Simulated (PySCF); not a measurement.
Gas-phase reaction: 2 Ge(CH₃)₄ = 2 GeH₃ + 2 CH₃ + 3 C₂H₄

Computed with PySCF and rigid-rotor harmonic-oscillator thermochemistry at 1 bar. † marks an energy on the PBE0/def2-TZVP geometry and frequencies. MP2 freezes the core. Open shells (unrestricted): GeH₃ (multiplicity 2), CH₃ (multiplicity 2); the rest are closed-shell singlets. Ge: all electrons, no relativistic terms. GeH₃: computed as isolated molecules; such fragments, hydroxides, amides, oligomers or adducts are transient or little studied in the gas. MP2 isn't extrapolated to the basis-set limit.

HF/def2-TZVP† gives ΔH°(298 K) = 784 kJ.

Problem. What do r2SCAN/def2-TZVP†, MP2/def2-TZVPP†, BLYP/def2-TZVP† give?

Solution. r2SCAN/def2-TZVP†: 1081 kJ; MP2/def2-TZVPP†: 1205 kJ; BLYP/def2-TZVP†: 937 kJ. For scale, ΔH°(298 K) is 784 kJ at this level, 1126 kJ at ωB97M-V/def2-TZVP†, and runs from 784 to 1313 kJ over the 18 levels computed.
